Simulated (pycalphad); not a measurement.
All values are pycalphad results on the COST 507 light-alloy database (1999) (1 atm), not direct measurements. The data set is of 1999 and partly superseded. Amounts are mole fractions of atoms.

Question: Give the equilibrium state of Al-0.5833Mg-0.7742Cu (wt.%) at 540 K.

Answer: fcc, fraction 0.992, with 0.41 Mg, 0.32 Cu wt.%; SPHASE, fraction 0.008, with 17.1 Mg, 44.8 Cu wt.%.

Question: Give the equilibrium state of Al-0.5833Mg-0.7742Cu (wt.%) at 560 K.

Answer: fcc, fraction 0.995, with 0.50 Mg, 0.44 Cu wt.%; SPHASE, fraction 0.004, with 17.1 Mg, 44.8 Cu wt.%; ALCU_THETA, fraction 0.001, with no Mg, 53.9 Cu wt.%.

Database names, with the compositions (at.%) that they take in these runs: ALCU_THETA: Al 67 Cu 33; SPHASE: Al 50 Mg 25 Cu 25. An entry "none" or "no" means that the model of the phase leaves that element out.
